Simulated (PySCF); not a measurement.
Gas-phase reaction: AlCl + CCl3 ⇌ AlCl3 + CCl

Energies from PySCF (xtb for GFN2), thermal terms from the rigid-rotor harmonic-oscillator model, ideal gas at 1 bar. Table values come from the NASA 1993 polynomials. After a fit of one offset per element over all species, the range-separated, M06-2X, PBE0/def2-QZVP and CCSD(T)/def2-TZVPP enthalpies, where run, lie to one side of the table for AlCl (-22 kJ/mol), CCl (-67 kJ/mol): a fault of the table's entry, another state or a shared error of the levels is possible; this was not checked at source. † marks an energy on the PBE0/def2-TZVP geometry and frequencies; other levels use their own. Open shells (unrestricted): CCl3 (multiplicity 2), CCl (multiplicity 2, electronic degeneracy 4); the rest are closed-shell singlets. GFN2 has no spin-polarisation term. Spin-orbit splitting is ignored; it lowers the true energy and changes the entropy of CCl. B3LYP is the form with VWN-RPA correlation. For this reaction the table lies outside the span of B3LYP, CCSD(T), M06-2X, MP2, PBE0, r2SCAN, ωB97M-V, ωB97X-V in their largest bases here; which side is off was not settled. The harmonic model lacks anharmonicity and excited electronic states, which grow with temperature; levels with a mode under 35 cm⁻¹ are left out. The table's entry may be an old estimate for AlCl, CCl3, AlCl3, CCl (not checked at source).

log10 K (1 bar standard state):

```json
[
 {"T (K)": "500", "table": "12.3", "B3LYP/def2-TZVP†": "17.4", "GFN2-xTB": "20.1", "HF/def2-TZVP†": "25.8", "PBE0/def2-SVP†": "15.6"},
 {"T (K)": "1200", "table": "5.7", "B3LYP/def2-TZVP†": "7.6", "GFN2-xTB": "8.7", "HF/def2-TZVP†": "11.1", "PBE0/def2-SVP†": "6.9"},
 {"T (K)": "1800", "table": "4.1", "B3LYP/def2-TZVP†": "5.3", "GFN2-xTB": "6.0", "HF/def2-TZVP†": "7.6", "PBE0/def2-SVP†": "4.8"},
 {"T (K)": "2000", "table": "3.8", "B3LYP/def2-TZVP†": "4.8", "GFN2-xTB": "5.5", "HF/def2-TZVP†": "6.9", "PBE0/def2-SVP†": "4.4"},
 {"T (K)": "2500", "table": "3.2", "B3LYP/def2-TZVP†": "4.0", "GFN2-xTB": "4.5", "HF/def2-TZVP†": "5.6", "PBE0/def2-SVP†": "3.6"}
]
```
Ten kJ in ΔG° is worth 1.04 decades in K at 500 K and 0.21 at 2500 K.
